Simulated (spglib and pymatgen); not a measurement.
Space group Pmm2 (No. 25); a = 3.574 Å, b = 11.458 Å, c = 3.653 Å, α = β = γ = 90.00°

```
atom  site  symmetry       x       y       z
----  ----  --------  ------  ------  ------
Er      2h       m..  0.5000  0.2037  0.4973
Er      1d       mm2  0.5000  0.5000  0.7899
Er      1a       mm2  0.0000  0.0000  0.0003
Ni      2g       m..  0.0000  0.3845  0.3006
C       2g       m..  0.0000  0.2295  0.0008
C       2g       m..  0.0000  0.3332  0.8019
C       1c       mm2  0.5000  0.0000  0.5072
```

Problem. How many optical modes are there at Γ, of which symmetry, and which show in IR and Raman spectra?

Solution. Point group mm2, 11 atoms in the primitive cell, 33 modes. Γ = 11A1 + 4A2 + 7B1 + 11B2. Acoustic: A1 + B1 + B2. IR active: 10A1 + 6B1 + 10B2. Raman active: 10A1 + 4A2 + 6B1 + 10B2. Silent: none. (Labels as in phonopy's character tables, standard setting.)

The structure is the DFT-relaxed one (GGA, GGA+U or r2SCAN) of Materials Project entry mp-1206215. By spglib and pymatgen, symprec 0.01 Å.
